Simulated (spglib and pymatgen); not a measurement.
# NbI5 structure problem

```
NbI5
1.0
    7.25286     0.00000     0.00000
   -3.42902     7.03086     0.00000
   -0.22221    -4.00466     9.80501
Nb I
2 10
Direct
  0.10436   0.22114   0.22304
  0.89564   0.77886   0.77696
  0.87580   0.38409   0.15150
  0.12420   0.61591   0.84850
  0.76230   0.81597   0.04408
  0.23770   0.18403   0.95592
  0.31155   0.01060   0.25100
  0.68845   0.98940   0.74900
  0.44866   0.58214   0.33237
  0.55134   0.41786   0.66763
  0.92622   0.18531   0.43615
  0.07378   0.81469   0.56385
```

Problem. Give the reciprocal lattice vectors (with 2π) and the volume of the Brillouin zone.

Solution. rows in 1/Å:
```
0.8663  0.4225  0.1922
0.0000  0.8937  0.3650
0.0000  0.0000  0.6408
```

Zone volume 0.4961 Å⁻³.

Problem. How many irreducible k-points remain of a Γ-centred 5×5×4 mesh, with time reversal?

Solution. 51 of 100.

Structure: Materials Project mp-569578, relaxed with DFT. Analysis: spglib and pymatgen, 0.01 Å.
